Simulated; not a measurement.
Input for B(CF3)(H)(Me) (C2H4BF3), SMILES C(BC)(F)(F)F, PBE-D3(BJ)/def2-SVP.

Input for the program:
```yaml
crystal:
  periodic: [false, false, false]
  atoms:
    - {symbol: B, position_ang: [0.68380487, -0.38899752, 0.95514910]}
    - {symbol: C, position_ang: [-0.07439286, -0.12904139, -0.43081592]}
    - {symbol: F, position_ang: [-1.14433132, 0.69044856, -0.34884327]}
    - {symbol: F, position_ang: [-0.49907072, -1.25695650, -1.03584779]}
    - {symbol: F, position_ang: [0.81729325, 0.47095755, -1.26492865]}
    - {symbol: H, position_ang: [1.46667682, -1.30618929, 0.95320403]}
    - {symbol: C, position_ang: [0.37998520, 0.48726745, 2.18787511]}
    - {symbol: H, position_ang: [-0.04426603, 1.47548438, 1.95688323]}
    - {symbol: H, position_ang: [1.19484075, 0.56150781, 2.92156692]}
    - {symbol: H, position_ang: [-0.43485092, -0.07521792, 2.69682262]}
basis:
  gaussian:
    orbitals: def2-SVP
hamiltonian:
  xc: pbe
  dispersion: d3bj
relax: {f_tol: 0.002, max_steps: 200}
```

It prints:

```
WARN dft: RAYON_NUM_THREADS=1 ignored (pool sized by the plan → 1); use --threads N
Functional definition: PBE
integrals: 0.05 GiB planned
1146 factors; their error is unknown
mean field: 0.27 GiB planned
mean field evaluation 1: about -10939.0711 eV, gradient 5.6e1 eV
mean field evaluation 2: about -10932.0309 eV, gradient 7.6e1 eV
mean field evaluation 4: about -10946.0433 eV, gradient 4.5e0 eV
mean field evaluation 8: about -10946.0814 eV, gradient 1.0e-1 eV
mean field evaluation 16: about -10946.0191 eV, gradient 3.2e-4 eV
mean field -10946.01911485 eV, -402.2587829925 hartree, gradient 7.6e-5 eV, S^2 0.000000; 0 other end points of the search recorded, 0 dependent functions left out
the calculation of the forces begins
reference -10946.01914243 eV, -402.2587840060 hartree; 24, 24 occupied and 80, 80 virtual orbitals, 1146 factors
relax step   1: F+E_penalty+E_count = -10946.17437001 eV  Δ(F+E_penalty+E_count) = +0.000e0 eV  max|allowed force component| = 4.266e-1 eV/Å  Δτ_max = 0.0000 Å  (28 SCF iters, accepted)
these checks for a lower state are left out or cut short: starts, cluster_reference, orbital_swaps, neighbouring_geometries, increment
integrals: 0.05 GiB planned
1146 factors; their error is unknown
mean field: 0.27 GiB planned
mean field -10946.02991504 eV, -402.2591798920 hartree, gradient 1.9e-5 eV, S^2 0.000000; 0 other end points of the search recorded, 0 dependent functions left out
the calculation of the forces begins
reference -10946.02994265 eV, -402.2591809069 hartree; 24, 24 occupied and 80, 80 virtual orbitals, 1146 factors
relax step   2: F+E_penalty+E_count = -10946.18470974 eV  Δ(F+E_penalty+E_count) = -1.034e-2 eV  max|allowed force component| = 1.604e-1 eV/Å  Δτ_max = 0.0126 Å  (31 SCF iters, accepted)
these checks for a lower state are left out or cut short: starts, cluster_reference, orbital_swaps, neighbouring_geometries, increment
integrals: 0.05 GiB planned
1146 factors; their error is unknown
mean field: 0.27 GiB planned
mean field evaluation 32: about -10946.0318 eV, gradient 1.9e-5 eV
mean field -10946.03181936 eV, -402.2592498748 hartree, gradient 1.9e-5 eV, S^2 0.000000; 0 other end points of the search recorded, 0 dependent functions left out
the calculation of the forces begins
reference -10946.03184700 eV, -402.2592508903 hartree; 24, 24 occupied and 80, 80 virtual orbitals, 1146 factors
relax step   3: F+E_penalty+E_count = -10946.18635413 eV  Δ(F+E_penalty+E_count) = -1.644e-3 eV  max|allowed force component| = 1.636e-2 eV/Å  Δτ_max = 0.0102 Å  (31 SCF iters, accepted)
these checks for a lower state are left out or cut short: starts, cluster_reference, orbital_swaps, neighbouring_geometries, increment
integrals: 0.05 GiB planned
1146 factors; their error is unknown
mean field: 0.27 GiB planned
mean field -10946.03191080 eV, -402.2592532349 hartree, gradient 1.9e-5 eV, S^2 0.000000; 0 other end points of the search recorded, 0 dependent functions left out
the calculation of the forces begins
reference -10946.03193843 eV, -402.2592542503 hartree; 24, 24 occupied and 80, 80 virtual orbitals, 1146 factors
relax step   4: F+E_penalty+E_count = -10946.18642299 eV  Δ(F+E_penalty+E_count) = -6.886e-5 eV  max|allowed force component| = 1.218e-2 eV/Å  Δτ_max = 0.0059 Å  (31 SCF iters, accepted)
these checks for a lower state are left out or cut short: starts, cluster_reference, orbital_swaps, neighbouring_geometries, increment
integrals: 0.05 GiB planned
1146 factors; their error is unknown
mean field: 0.27 GiB planned
mean field -10946.03201271 eV, -402.2592569802 hartree, gradient 1.9e-5 eV, S^2 0.000000; 0 other end points of the search recorded, 0 dependent functions left out
the calculation of the forces begins
reference -10946.03204033 eV, -402.2592579952 hartree; 24, 24 occupied and 80, 80 virtual orbitals, 1146 factors
relax step   5: F+E_penalty+E_count = -10946.18649942 eV  Δ(F+E_penalty+E_count) = -7.643e-5 eV  max|allowed force component| = 8.803e-3 eV/Å  Δτ_max = 0.0084 Å  (30 SCF iters, accepted)
these checks for a lower state are left out or cut short: starts, cluster_reference, orbital_swaps, neighbouring_geometries, increment
integrals: 0.05 GiB planned
1146 factors; their error is unknown
mean field: 0.27 GiB planned
mean field -10946.03219684 eV, -402.2592637469 hartree, gradient 2.0e-5 eV, S^2 0.000000; 0 other end points of the search recorded, 0 dependent functions left out
the calculation of the forces begins
reference -10946.03222442 eV, -402.2592647605 hartree; 24, 24 occupied and 80, 80 virtual orbitals, 1146 factors
relax step   6: F+E_penalty+E_count = -10946.18660021 eV  Δ(F+E_penalty+E_count) = -1.008e-4 eV  max|allowed force component| = 1.201e-2 eV/Å  Δτ_max = 0.0228 Å  (30 SCF iters, accepted)
these checks for a lower state are left out or cut short: starts, cluster_reference, orbital_swaps, neighbouring_geometries, increment
integrals: 0.05 GiB planned
1146 factors; their error is unknown
mean field: 0.27 GiB planned
mean field -10946.03223386 eV, -402.2592651072 hartree, gradient 9.7e-6 eV, S^2 0.000000; 0 other end points of the search recorded, 0 dependent functions left out
the calculation of the forces begins
reference -10946.03226143 eV, -402.2592661204 hartree; 24, 24 occupied and 80, 80 virtual orbitals, 1146 factors
relax step   7: F+E_penalty+E_count = -10946.18661661 eV  Δ(F+E_penalty+E_count) = -1.639e-5 eV  max|allowed force component| = 6.741e-3 eV/Å  Δτ_max = 0.0053 Å  (23 SCF iters, accepted)
these checks for a lower state are left out or cut short: starts, cluster_reference, orbital_swaps, neighbouring_geometries, increment
integrals: 0.05 GiB planned
1146 factors; their error is unknown
mean field: 0.27 GiB planned
mean field evaluation 64: about -10946.0323 eV, gradient 2.6e-5 eV
mean field -10946.03226522 eV, -402.2592662596 hartree, gradient 2.6e-5 eV, S^2 0.000000; 0 other end points of the search recorded, 0 dependent functions left out
the calculation of the forces begins
reference -10946.03229278 eV, -402.2592672726 hartree; 24, 24 occupied and 80, 80 virtual orbitals, 1146 factors
relax step   8: F+E_penalty+E_count = -10946.18662585 eV  Δ(F+E_penalty+E_count) = -9.244e-6 eV  max|allowed force component| = 3.091e-3 eV/Å  Δτ_max = 0.0044 Å  (23 SCF iters, accepted)
these checks for a lower state are left out or cut short: starts, cluster_reference, orbital_swaps, neighbouring_geometries, increment
integrals: 0.05 GiB planned
1146 factors; their error is unknown
mean field: 0.27 GiB planned
mean field -10946.03227445 eV, -402.2592665989 hartree, gradient 7.4e-5 eV, S^2 0.000000; 0 other end points of the search recorded, 0 dependent functions left out
the calculation of the forces begins
reference -10946.03230202 eV, -402.2592676119 hartree; 24, 24 occupied and 80, 80 virtual orbitals, 1146 factors
relax step   9: F+E_penalty+E_count = -10946.18662613 eV  Δ(F+E_penalty+E_count) = -2.758e-7 eV  max|allowed force component| = 1.829e-3 eV/Å  Δτ_max = 0.0007 Å  (20 SCF iters, accepted)
integrals: 0.05 GiB planned
1146 factors; their error is unknown
mean field: 0.27 GiB planned
mean field -10946.03227445 eV, -402.2592665989 hartree, gradient 7.4e-5 eV, S^2 0.000000; 1 other end points of the search recorded, 0 dependent functions left out
the calculation of the forces begins
reference -10946.03230202 eV, -402.2592676119 hartree; 24, 24 occupied and 80, 80 virtual orbitals, 1146 factors
Total energy: -10946.18665369 eV, -402.2649399314 hartree
Atom 0 at     0.669975    -0.383507     0.953331 Å, force     0.000521    -0.001829    -0.000233 eV/Å
Atom 1 at    -0.075633    -0.124534    -0.444299 Å, force    -0.000807     0.000716     0.001006 eV/Å
Atom 2 at    -1.137197     0.721685    -0.384565 Å, force    -0.000960     0.000447    -0.001088 eV/Å
Atom 3 at    -0.515267    -1.263108    -1.039823 Å, force     0.001036     0.001416     0.001045 eV/Å
Atom 4 at     0.848620     0.451423    -1.277480 Å, force    -0.000213    -0.000755     0.000012 eV/Å
Atom 5 at     1.455351    -1.310203     0.959257 Å, force     0.000584     0.000268     0.000401 eV/Å
Atom 6 at     0.375291     0.489594     2.195998 Å, force    -0.000100    -0.000198    -0.000743 eV/Å
Atom 7 at    -0.093613     1.469195     1.982047 Å, force    -0.000011     0.000296    -0.000156 eV/Å
Atom 8 at     1.218793     0.588203     2.906023 Å, force     0.000175    -0.000105    -0.000165 eV/Å
Atom 9 at    -0.400630    -0.109486     2.740576 Å, force    -0.000225    -0.000257    -0.000079 eV/Å
Dipole moment:     0.061610     0.021211     0.468190 e Å
```

The calculation finished and met its thresholds.

Cost: roughly 22 core-seconds.
